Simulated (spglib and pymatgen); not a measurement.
Ba2Pb structure problem

An unreduced description of a crystal follows.

```cif
data_Ba8Pb4
_chemical_formula_sum 'Ba8 Pb4'
_space_group_name_H-M_alt 'P 1'
_space_group_IT_number 1
_cell_length_a 8.90100
_cell_length_b 12.18722
_cell_length_c 13.95112
_cell_angle_alpha 47.253
_cell_angle_beta 50.356
_cell_angle_gamma 90.000
loop_
_space_group_symop_operation_xyz
  'x, y, z'
loop_
_atom_site_label
_atom_site_type_symbol
_atom_site_fract_x
_atom_site_fract_y
_atom_site_fract_z
_atom_site_occupancy
Ba1 Ba 0.98759 0.82009 0.50123 1
Ba2 Ba 0.61095 0.82009 0.24305 1
Ba3 Ba 0.33807 0.32009 0.84223 1
Ba4 Ba 0.14659 0.82009 0.84223 1
Ba5 Ba 0.71471 0.32009 0.10041 1
Ba6 Ba 0.25359 0.82009 0.10041 1
Ba7 Ba 0.17907 0.32009 0.50123 1
Ba8 Ba 0.07207 0.32009 0.24305 1
Pb1 Pb 0.56020 0.82009 0.52305 1
Pb2 Pb 0.76284 0.82009 0.82041 1
Pb3 Pb 0.76546 0.32009 0.82041 1
Pb4 Pb 0.56282 0.32009 0.52305 1
```

Question: Determine the space group and list the independent atoms.

Answer: Orthorhombic, point group mmm, Pearson symbol oP12; the primitive cell holds 12 atoms. Sites, in one of the equivalent choices of origin:

Space group Pnma (No. 62); a = 8.9010 Å, b = 5.7552 Å, c = 10.7427 Å, α = β = γ = 90.00°

| atom | site | symmetry | x | y | z |
|---|---|---|---|---|---|
| Ba | 4c | .m. | 0.0194 | 0.2500 | 0.3213 |
| Ba | 4c | .m. | 0.1543 | 0.2500 | 0.9205 |
| Pb | 4c | .m. | 0.2487 | 0.2500 | 0.6013 |

Coordinates from mp-21246 of the Materials Project (computed, not measured). By spglib and pymatgen, symprec 0.01 Å.
